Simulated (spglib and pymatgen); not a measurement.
The cell below is in an arbitrary setting: basis, origin, orientation and order of atoms are not standard.

```
CELL_PARAMETERS angstrom
      0.10168    -7.75461    14.05282
      0.00000    -7.75461     0.00000
      7.94242     0.00000   -14.05282
ATOMIC_POSITIONS crystal
  Al 0.64086 0.88259 0.90514
  Al 0.31082 0.92943 0.73922
  Al 0.64086 0.09939 0.40514
  Al 0.31082 0.71263 0.23922
  Na 0.02876 0.37334 0.09693
  Na 0.65827 0.22273 0.10598
  Na 0.25267 0.13171 0.49499
  Na 0.69901 0.18537 0.64937
  Na 0.92292 0.97918 0.04743
  Na 0.29341 0.58929 0.53838
  Na 0.69901 0.68031 0.14937
  Na 0.25267 0.62665 0.99499
  Na 0.92292 0.43868 0.54743
  Na 0.65827 0.72443 0.60598
  Na 0.29341 0.08759 0.03838
  Na 0.02876 0.83284 0.59693
  Te 0.63332 0.45210 0.40459
  Te 0.63186 0.99399 0.74626
  Te 0.63332 0.54496 0.90459
  Te 0.31836 0.26706 0.73977
  Te 0.63186 0.00599 0.24626
  Te 0.93256 0.69024 0.70482
  Te 0.93256 0.70834 0.20482
  Te 0.31982 0.81803 0.89810
  Te 0.31982 0.80603 0.39810
  Te 0.31836 0.35992 0.23977
  Te 0.01912 0.12178 0.93954
  Te 0.01912 0.10368 0.43954
```

Question: What is the symmetry of this crystal? Give space group, standard cell and sites.

Answer: Monoclinic, point group 2/m, Pearson symbol mP28; the primitive cell holds 28 atoms. Sites, in one of the equivalent choices of origin:

Space group P2₁/c (No. 14); a = 8.044 Å, b = 7.755 Å, c = 16.142 Å, α = γ = 90.00°, β = 119.47°

| atom | site | symmetry | x | y | z |
|---|---|---|---|---|---|
| Na | 4e | 1 | 0.0529 | 0.0202 | 0.2782 |
| Na | 4e | 1 | 0.2768 | 0.0025 | 0.1040 |
| Na | 4e | 1 | 0.3176 | 0.5008 | 0.1014 |
| Al | 4e | 1 | 0.6650 | 0.1416 | 0.0821 |
| Te | 4e | 1 | 0.3425 | 0.2964 | 0.4249 |
| Te | 4e | 1 | 0.6560 | 0.2440 | 0.2319 |
| Te | 4e | 1 | 0.0433 | 0.7591 | 0.4259 |

Structure: Materials Project mp-9680, relaxed with DFT. By spglib and pymatgen, symprec 0.01 Å.
